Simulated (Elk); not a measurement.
Elk run on KF (I4mm, 2 atoms in the cell): self-consistent single point.

Method: PBE, all-electron FP-LAPW, Elk's shipped species files, APW+lo basis with extra local orbitals (Elk).

The change in words: lattice scaled by 0.98; rgkmax: 7.5 → 5.03. Reference geometry:
```yaml
crystal:
  lattice:
    - [0.00000, 2.68838, 2.68838]
    - [2.68838, 0.00000, 2.68838]
    - [2.68838, 2.68838, 0.00000]
  atoms:
    - { symbol: K, position: [0.00930, 0.00930, 0.99070] }
    - { symbol: F, position: [0.50000, 0.50000, 0.50000] }
```

Reference input (self-consistent single point, DFT, PBE, all-electron FP-LAPW, Elk's shipped species files, APW+lo basis with extra local orbitals): xctype = 20; rgkmax = 7.5; stype = 3; swidth = 0.00183747 Ha; ngridk = 3 3 3; tforce = true; gmaxvr = 18 1/bohr; lmaxapw = 10; lmaxo = 8; nxlo = 2; lorbcnd = true; lradstp = 2. This run's input differs from it in these lines:

```diff
@@ -10,3 +10,3 @@
 rgkmax
-  7.5
+  5.03
 
@@ -46,5 +46,5 @@
 avec
-    0.0000000000    2.6883750000    2.6883750000
-    2.6883750000    0.0000000000    2.6883750000
-    2.6883750000    2.6883750000    0.0000000000
+    0.0000000000    2.6346080000    2.6346080000
+    2.6346080000    0.0000000000    2.6346080000
+    2.6346080000    2.6346080000    0.0000000000
```

Output (repeated stretches shortened):

```
│ Self-consistent loop started │
│ Loop number : 1 │
 total energy                :     -705.893900275
│ Loop number : 2 │
 total energy                :     -705.827222771
RMS change in Kohn-Sham potential (target) :   0.7101939302     (  0.1000000000E-05)
Absolute change in total energy (target)   :   0.6667750386E-01 (  0.1000000000E-03)
│ Loop number : 3 │
 total energy                :     -705.719768661
RMS change in Kohn-Sham potential (target) :   0.6841320656     (  0.1000000000E-05)
Absolute change in total energy (target)   :   0.1241234866     (  0.1000000000E-03)
│ Loop number : 4 │
   [... lines left out ...]
Absolute change in total energy (target)   :    1.133149267     (  0.1000000000E-03)
│ Loop number : 198 │
 total energy                :     -702.623205665
RMS change in Kohn-Sham potential (target) :   0.3992378290E-01 (  0.1000000000E-05)
Absolute change in total energy (target)   :    1.034874249     (  0.1000000000E-03)
│ Loop number : 199 │
 total energy                :     -701.737103008
RMS change in Kohn-Sham potential (target) :   0.2601218166E-01 (  0.1000000000E-05)
Absolute change in total energy (target)   :   0.6273840944     (  0.1000000000E-03)
│ Loop number : 200 │
Reached self-consistent loops maximum

Energies :
 Fermi                       :    -0.358500359973E-01
 total energy                :     -702.528241475

Density of states at Fermi energy :   0.5441889596E-07
 (states/Hartree/unit cell)

Estimated indirect band gap :   0.2458860636
 from k-point      7 to k-point      1
Estimated direct band gap   :   0.2465213212
 at k-point      1

   [... lines left out ...]
   atom    1                 :    8.975527889     (  0.2889022355E-10)
 total in muffin-tins        :    26.56464600
 total calculated charge     :    27.99992757
 total charge                :    28.00000000
 error                       :   0.7243042448E-04

│ Self-consistent loop stopped │

Forces :
 species :    1 (K)
  atom :    1
   Hellmann-Feynman          :     0.00000000    0.00000000    0.00827633
   IBS                       :     0.00000000    0.00000000   -0.00931809
   total force               :     0.00000000    0.00000000   -0.00104175
   total magnitude           :     0.00104175
 species :    2 (F)
  atom :    1
   Hellmann-Feynman          :    -0.00000000    0.00000000    0.00043541
   IBS                       :     0.00000000   -0.00000000    0.00060634
   total force               :     0.00000000    0.00000000    0.00104175
   total magnitude           :     0.00104175
```

The run ended unconverged after 200 iterations. 

The starting cell has typed, rounded lattice constants, without a prior relaxation at this level. Its lattice was rescaled by up to half a per cent. One atom was moved a little off its site on purpose. For this run, on top of that: lattice scaled by 0.98. Values depend on the basis (sphere radii, cutoffs, local orbitals), which need not be converged.

Cost on one core of a shared machine: roughly 2 min.
